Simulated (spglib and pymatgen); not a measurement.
Space group C2/m (No. 12); a = 9.2708 Å, b = 7.9579 Å, c = 5.0686 Å, α = γ = 90.00°, β = 97.26°

| atom | site | symmetry | x | y | z |
|---|---|---|---|---|---|
| Sn | 4h | 2 | 0.5000 | 0.2064 | 0.5000 |
| Sn | 4i | m | 0.2142 | 0.0000 | 0.0138 |
| O | 4i | m | 0.3921 | 0.0000 | 0.3038 |
| F | 8j | 1 | 0.1745 | 0.3188 | 0.2018 |

### Question
How many optical modes are there at Γ, of which symmetry, and which show in IR and Raman spectra?

### Answer
Point group 2/m, 10 atoms in the primitive cell, 30 modes. Γ = 8Ag + 7Bg + 6Au + 9Bu. Acoustic: Au + 2Bu. IR active: 5Au + 7Bu. Raman active: 8Ag + 7Bg. Silent: none. (Labels as in phonopy's character tables, standard setting.)

Structure: Materials Project mp-27480, relaxed with DFT. By spglib and pymatgen, symprec 0.01 Å.
